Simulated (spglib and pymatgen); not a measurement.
## Ba(MgSn)2: one structure

The cell below is in an arbitrary setting: basis, origin, orientation and order of atoms are not standard.

```
CELL_PARAMETERS angstrom
      4.92196     4.92196    24.33244
      0.00000     4.92196   -24.33244
      0.00000     4.92196     0.00000
ATOMIC_POSITIONS crystal
  Ba 0.86743 0.38573 0.78120
  Ba 0.36743 0.12773 0.03920
  Ba 0.86743 0.87823 0.28870
  Ba 0.36743 0.63523 0.53170
  Mg 0.36743 0.50673 0.16020
  Mg 0.86743 0.25843 0.40850
  Mg 0.86743 0.75503 0.91190
  Mg 0.36743 0.94113 0.22580
  Mg 0.86743 0.00673 0.66020
  Mg 0.36743 0.25503 0.41190
  Mg 0.36743 0.75843 0.90850
  Mg 0.86743 0.57233 0.59460
  Sn 0.36743 0.32183 0.84510
  Sn 0.86743 0.07253 0.09440
  Sn 0.36743 0.82453 0.34240
  Sn 0.36743 0.00673 0.66020
  Sn 0.86743 0.50673 0.16020
  Sn 0.86743 0.19163 0.97530
  Sn 0.36743 0.44093 0.72600
  Sn 0.86743 0.68893 0.47800
```

Problem. Determine the space group and list the independent atoms.

Solution. Tetragonal, point group 4/mmm, Pearson symbol tP20; the primitive cell holds 20 atoms. Sites, in one of the equivalent choices of origin:

Space group P4/nmm, origin choice 1 (No. 129); a = 4.922 Å, b = 4.922 Å, c = 24.332 Å, α = 90.00°, β = 90.00°, γ = 90.00°

| atom | site | symmetry | x | y | z |
|---|---|---|---|---|---|
| Ba | 2c | 4mm | 0.0000 | 0.5000 | 0.3790 |
| Ba | 2c | 4mm | 0.5000 | 0.0000 | 0.1285 |
| Mg | 4f | 2mm. | 0.0000 | 0.0000 | 0.2517 |
| Mg | 2a | -4m2 | 0.0000 | 0.0000 | 0.0000 |
| Mg | 2c | 4mm | 0.5000 | 0.0000 | 0.4344 |
| Sn | 2c | 4mm | 0.5000 | 0.0000 | 0.3178 |
| Sn | 2b | -4m2 | 0.5000 | 0.5000 | 0.5000 |
| Sn | 2c | 4mm | 0.0000 | 0.5000 | 0.1849 |
| Sn | 2c | 4mm | 0.0000 | 0.5000 | 0.0658 |

Coordinates from mp-29622 of the Materials Project (computed, not measured). (spglib and pymatgen; tolerance 0.01 Å.)
